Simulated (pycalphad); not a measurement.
# Freezing of Al-Fe alloys with rising Fe

CALPHAD calculation (pycalphad, COST 507 light-alloy database (1999)), 1 atm. The database dates from 1999; later assessments differ in places, in temperatures and in the compounds included. Phase fractions are per mole of atoms.

Scheil-Gulliver runs (no diffusion in the solid, steps of 4 K) beside full equilibrium.

```
alloy              liquidus (K)  Scheil, half solid (K)  Scheil, 80 % solid (K)  Scheil, invariant end (K)  liquid left at that end  equilibrium solidus (K)
-----------------  ------------  ----------------------  ----------------------  -------------------------  -----------------------  -----------------------
Al-6.694Fe (wt.%)          1095    at the invariant end    at the invariant end                        927                     0.89                      927
Al-18.78Fe (wt.%)          1296    at the invariant end    at the invariant end                        927                     0.60                      927
Al-24.26Fe (wt.%)          1352                    1058    at the invariant end                        927                     0.46                      927
```
